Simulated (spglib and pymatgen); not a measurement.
Space group I4₁/a, origin choice 1 (No. 88); a = b = 5.5382 Å, c = 9.4576 Å, α = β = γ = 90.00°

```
atom  site  symmetry       x       y       z
----  ----  --------  ------  ------  ------
Lu      4b      -4..  0.0000  0.0000  0.5000
Cu      8c        -1  0.0000  0.2500  0.1250
O      16f         1  0.2979  0.1483  0.0531
```

The cell is strained by -3 % along [111]; perpendicular directions and fractional coordinates are kept.

Q: Which space group has the crystal after this change?

A: Triclinic, point group -1 (order 2, from 8), Pearson symbol aP14. Sites in one of the equivalent settings:

Space group P-1 (No. 2); a = b = 5.505 Å, c = 5.956 Å, α = β = 116.11°, γ = 90.70°

```json
[
 {"atom": "Lu", "site": "2i", "symmetry": "1", "x": "0.3750", "y": "0.1250", "z": "0.7500"},
 {"atom": "Cu", "site": "1c", "symmetry": "-1", "x": "0.0000", "y": "0.5000", "z": "0.0000"},
 {"atom": "Cu", "site": "1h", "symmetry": "-1", "x": "0.5000", "y": "0.5000", "z": "0.5000"},
 {"atom": "Cu", "site": "1a", "symmetry": "-1", "x": "0.0000", "y": "0.0000", "z": "0.0000"},
 {"atom": "Cu", "site": "1g", "symmetry": "-1", "x": "0.0000", "y": "0.5000", "z": "0.5000"},
 {"atom": "O", "site": "2i", "symmetry": "1", "x": "0.7740", "y": "0.1735", "z": "0.1438"},
 {"atom": "O", "site": "2i", "symmetry": "1", "x": "0.0297", "y": "0.7260", "z": "0.3562"},
 {"atom": "O", "site": "2i", "symmetry": "1", "x": "0.3698", "y": "0.4703", "z": "0.1438"},
 {"atom": "O", "site": "2i", "symmetry": "1", "x": "0.3264", "y": "0.1302", "z": "0.3562"}
]
```

The structure is the DFT-relaxed one (GGA, GGA+U or r2SCAN) of Materials Project entry mp-754674. Analysis: spglib and pymatgen, 0.01 Å.
